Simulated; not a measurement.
This concerns the energy of configuration A over configuration B. The value is E(A) − E(B).

Cell A: a stack of composition Sc2CO2 on the in-plane vectors of Sc (hcp, P6₃/mmc) (0001), but not a cut of that crystal, 5 atoms, hexagonal cell of 3.32 Å (9.5 Å²), symmetry P-3m1, 4.7 Å thick under 16 Å of vacuum, so it may be strained; planes from bottom to top: O | Sc | C | Sc | O; foreign atoms: two times O bound to 3 Sc at 2.04 Å; C bound to 6 Sc at 2.52 Å; a model cell; partly filled levels (a metallic host or states in the gap) with PBE; spin state with PBE: run without spin, k-point mesh 16×16×1.
```yaml
crystal:
  lattice:
    - [3.31775, 0.00000, 0.00000]
    - [-1.65887, 2.87325, 0.00000]
    - [0.00000, 0.00000, 20.30425]
  atoms:
    - { symbol: O, position: [0.66667, 0.33333, 0.38443] }
    - { symbol: Sc, position: [0.00000, 0.00000, 0.41912] }
    - { symbol: C, position: [0.33333, 0.66667, 0.50000] }
    - { symbol: Sc, position: [0.66667, 0.33333, 0.58088] }
    - { symbol: O, position: [0.00000, 0.00000, 0.61557] }
```

Cell B: a stack of composition Sc2CO2 on the in-plane vectors of Sc (hcp, P6₃/mmc) (0001), but not a cut of that crystal, 5 atoms, hexagonal cell of 3.32 Å (9.5 Å²), symmetry P3m1, 4.0 Å thick under 16 Å of vacuum, so it may be strained; planes from bottom to top: O | Sc | C | Sc | O, its two faces unlike (dipole correction applied); foreign atoms: two times O bound to 3 Sc at 2.04 Å; C bound to 6 Sc at 2.16–2.48 Å; a model cell; spin state with PBE: run without spin, k-point mesh 16×16×1.
```yaml
crystal:
  lattice:
    - [3.31775, 0.00000, 0.00000]
    - [-1.65887, 2.87325, 0.00000]
    - [0.00000, 0.00000, 20.30425]
  atoms:
    - { symbol: O, position: [0.66667, 0.33333, 0.39949] }
    - { symbol: Sc, position: [0.00000, 0.00000, 0.43364] }
    - { symbol: C, position: [0.33333, 0.66667, 0.51116] }
    - { symbol: Sc, position: [0.66667, 0.33333, 0.56062] }
    - { symbol: O, position: [0.33333, 0.66667, 0.59508] }
```

All numbers come from an electronic-structure code, plane waves with PAW, the program's default PAW set, cutoff 420 eV, 500 eV for r2SCAN. The structures are at rest with PBE, within the held lattices; other levels are single points on them. Neutral cells; Fermi-Dirac smearing of at most 0.10 eV in the solids, energies taken to zero width. The lattices are those relaxed with PBE or held as stated, so at other levels the solids can be strained, which adds to the spread. A dispersion term (D3(BJ), or D4 for r2SCAN) was computed beside these levels and is taken off wherever the name lacks it. Static lattices, no vibrational contributions. No structure search was made; lower ones may exist. No correction for cell size. Cell A has symmetry P-3m1 and got no random move, so less symmetric positions, which may lie lower, weren't tried. Cell B has symmetry P3m1 and got no random move, so less symmetric positions, which may lie lower, weren't tried.

Problem. What value does r2SCAN give?

Solution. 0.67 eV for A less B, so B lies lower.

Problem. How does the value move with the functional?

Solution. 
```tsv
Functional	value (eV)	less r2SCAN
PBE	0.53	-0.14
```

The levels span 0.14 eV, from PBE (0.53) to r2SCAN (0.67).
